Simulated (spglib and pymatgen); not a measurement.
Space group P6₃/m (No. 176); a = 7.7866 Å, b = 7.7866 Å, c = 5.2295 Å, α = 90.00°, β = 90.00°, γ = 120.00°

```tsv
atom	site	symmetry	x	y	z
Sr	6h	m..	0.3571	0.2734	0.2500
Cr	2c	-6..	0.3333	0.6667	0.2500
N	6h	m..	0.1217	0.4374	0.2500
```

Which lines does a powder of this crystal give with Cu Kα radiation (λ = 1.54184 Å)?

Simulated powder pattern, Cu Kα, λ = 1.54184 Å (kinematic, ideal powder, no thermal factors, no anomalous dispersion; the 30 strongest lines at most, above 1 %, up to 2θ = 90°):

| 2θ (°) | d (Å) | I/Imax (%) | hkl |
|---|---|---|---|
| 13.13 | 6.743 | 11 | (1 0 -1 0) |
| 22.84 | 3.893 | 14 | (1 1 -2 0) |
| 26.43 | 3.372 | 19 | (2 0 -2 0) |
| 28.58 | 3.123 | 100 | (1 1 -2 1) |
| 31.57 | 2.834 | 92 | (2 0 -2 1) |
| 34.29 | 2.615 | 55 | (0002) |
| 35.21 | 2.549 | 57 | (1 2 -3 0)+(2 1 -3 0) |
| 39.33 | 2.291 | 7.9 | (1 2 -3 1)+(2 1 -3 1) |
| 40.12 | 2.248 | 24 | (3 0 -3 0) |
| 41.61 | 2.171 | 6.1 | (1 1 -2 2) |
| 43.81 | 2.066 | 9.4 | (2 0 -2 2) |
| 48.69 | 1.870 | 20 | (3 1 -4 0)+(1 3 -4 0) |
| 49.97 | 1.825 | 39 | (1 2 -3 2)+(2 1 -3 2) |
| 49.99 | 1.824 | 9.2 | (2 2 -4 1) |
| 51.92 | 1.761 | 20 | (3 1 -4 1)+(1 3 -4 1) |
| 53.78 | 1.705 | 19 | (3 0 -3 2) |
| 57.97 | 1.591 | 14 | (1 1 -2 3) |
| 59.72 | 1.548 | 14 | (2 0 -2 3) |
| 59.78 | 1.547 | 5.2 | (2 3 -5 0)+(3 2 -5 0) |
| 60.90 | 1.521 | 20 | (3 1 -4 2)+(1 3 -4 2) |
| 62.62 | 1.483 | 23 | (2 3 -5 1)+(3 2 -5 1) |
| 70.76 | 1.331 | 6.1 | (2 3 -5 2)+(3 2 -5 2) |
| 72.27 | 1.307 | 5.5 | (0004) |
| 72.36 | 1.306 | 18 | (5 0 -5 1) |
| 74.39 | 1.275 | 7.2 | (3 1 -4 3)+(1 3 -4 3) |
| 74.45 | 1.274 | 6.5 | (4 2 -6 0)+(2 4 -6 0) |
| 80.06 | 1.199 | 5.0 | (5 0 -5 2) |
| 83.01 | 1.163 | 8.5 | (1 2 -3 4)+(2 1 -3 4) |
| 83.56 | 1.157 | 10 | (2 3 -5 3)+(3 2 -5 3) |
| 84.59 | 1.146 | 9.6 | (4 2 -6 2)+(2 4 -6 2) |

Coordinates from mp-12906 of the Materials Project (computed, not measured). (spglib and pymatgen; tolerance 0.01 Å.)
